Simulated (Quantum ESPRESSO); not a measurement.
```
CELL_PARAMETERS angstrom
      3.72073     2.14816     2.48272
     -3.72073     2.14816     2.48272
      0.00000    -4.29632     2.48272
ATOMIC_POSITIONS crystal
  Tl 0.00000 0.00000 0.00000
  As 0.50000 0.50000 0.50000
  F  0.69787 0.78468 0.42893
  F  0.30213 0.21532 0.57107
  F  0.42893 0.69787 0.78468
  F  0.57107 0.30213 0.21532
  F  0.78468 0.42893 0.69787
  F  0.21532 0.57107 0.30213
```
The cell was made here from a computed Materials Project entry: F3 and its equivalents moved by 0.04 Å along (0.43, -0.90, 0.06), space group kept. The parent is TlAsF6 in R-3; whether this form has been observed was not checked. Stability against distortions was not tested.

A lattice sum over point charges, one formal value an element (Tl +1, As +5, F -1), with no Sternheimer factor, costs far less than a self-consistent run. Taken along the main axis of each site's self-consistent tensor, it gives:

| site | V along that axis, point charges (a.u.) |
|---|---|
| Tl (atom 1) | 0.014 |
| As (atom 2) | -0.004 |
| F (atoms 3, 4, 5, 6, 7, 8) | 0.266 |

Task: How do the values of PBE PAW (JTH datasets; density from pw.x of a modified build of Quantum ESPRESSO, gradients reconstructed from it by a script) compare?

Result: 
| site | Vzz, PAW (a.u.) | PAW over point charges |
|---|---|---|
| Tl | -0.111 | -8.0 |
| As | -0.109 | 25 |
| F | 1.954 | 7.4 |
Along that axis the sign differs on Tl.  Cores are frozen. Against all-electron runs on small test molecules, this scheme's |Vzz| missed by −8 % on As, −6 to +4 % (−29 % in KF) on F. Tl had no test against all-electron runs. Spin–orbit coupling is left out, a limit on Tl.
